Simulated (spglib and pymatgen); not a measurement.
```cif
data_Cs8F24Li4Sc4
_chemical_formula_sum 'Cs8 Li4 Sc4 F24'
_space_group_name_H-M_alt 'Fm-3m'
_space_group_IT_number 225
_space_group_name_Hall '-F 4 2 3'
_cell_length_a 8.79147
_cell_length_b 8.79147
_cell_length_c 8.79147
_cell_angle_alpha 90.000
_cell_angle_beta 90.000
_cell_angle_gamma 90.000
loop_
_atom_site_label
_atom_site_type_symbol
_atom_site_symmetry_multiplicity
_atom_site_Wyckoff_symbol
_atom_site_fract_x
_atom_site_fract_y
_atom_site_fract_z
_atom_site_occupancy
Cs1 Cs 8 c 0.25000 0.25000 0.25000 1
Li1 Li 4 b 0.50000 0.50000 0.50000 1
Sc1 Sc 4 a 0.00000 0.00000 0.00000 1
F1 F 24 e 0.00000 0.00000 0.23467 1
```

Compute the powder pattern for Cu Kα radiation (λ = 1.54184 Å).

Simulated powder pattern, Cu Kα, λ = 1.54184 Å (kinematic, ideal powder, no thermal factors, no anomalous dispersion; the 30 strongest lines at most, above 1 %, up to 2θ = 90°):

```json
[
 {"2θ (°)": "17.47", "I/Imax (%)": "8.8", "hkl": "(111)"},
 {"2θ (°)": "20.20", "I/Imax (%)": "44", "hkl": "(200)"},
 {"2θ (°)": "28.72", "I/Imax (%)": "100", "hkl": "(220)"},
 {"2θ (°)": "33.82", "I/Imax (%)": "2.3", "hkl": "(311)"},
 {"2θ (°)": "35.37", "I/Imax (%)": "56", "hkl": "(222)"},
 {"2θ (°)": "41.07", "I/Imax (%)": "45", "hkl": "(400)"},
 {"2θ (°)": "46.18", "I/Imax (%)": "22", "hkl": "(420)"},
 {"2θ (°)": "50.88", "I/Imax (%)": "40", "hkl": "(422)"},
 {"2θ (°)": "54.21", "I/Imax (%)": "1.6", "hkl": "(511)+(333)"},
 {"2θ (°)": "59.48", "I/Imax (%)": "27", "hkl": "(440)"},
 {"2θ (°)": "62.50", "I/Imax (%)": "1.2", "hkl": "(531)"},
 {"2θ (°)": "63.49", "I/Imax (%)": "12", "hkl": "(442)+(600)"},
 {"2θ (°)": "67.37", "I/Imax (%)": "18", "hkl": "(620)"},
 {"2θ (°)": "71.14", "I/Imax (%)": "18", "hkl": "(622)"},
 {"2θ (°)": "74.82", "I/Imax (%)": "8.7", "hkl": "(444)"},
 {"2θ (°)": "78.45", "I/Imax (%)": "5.2", "hkl": "(640)"},
 {"2θ (°)": "82.02", "I/Imax (%)": "21", "hkl": "(642)"},
 {"2θ (°)": "89.10", "I/Imax (%)": "4.1", "hkl": "(800)"}
]
```

Coordinates from mp-1113081 of the Materials Project (computed, not measured). Worked out with spglib and pymatgen to 0.01 Å.
